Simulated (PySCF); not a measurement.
Gas-phase reaction: 2 SiO₂ + 2 SiCl₂ ⇌ Si₂O₂ + 2 SiOCl₂

Energies from PySCF, thermal terms from the rigid-rotor harmonic-oscillator model, ideal gas at 1 bar. † marks an energy on the PBE0/def2-TZVP geometry and frequencies; other levels use their own. 6-31G* has spherical d functions here. All species are closed-shell singlets. B3LYP is the form with VWN-RPA correlation. Si₂O₂, SiOCl₂: computed as isolated molecules; such fragments, hydroxides, amides, oligomers or adducts are transient or little studied in the gas.

r2SCAN/def2-TZVP† gives ΔH°(298 K) = -438 kJ.

Task: What do HF/6-31G*, B3LYP/def2-TZVP†, LDA/def2-TZVP† give?

Result: HF/6-31G*: -490 kJ; B3LYP/def2-TZVP†: -406 kJ; LDA/def2-TZVP†: -464 kJ. For scale, ΔH°(298 K) is -438 kJ at this level, -459 kJ at ωB97M-V/def2-TZVP†, and runs from -499 to -60 kJ over the 20 levels computed.
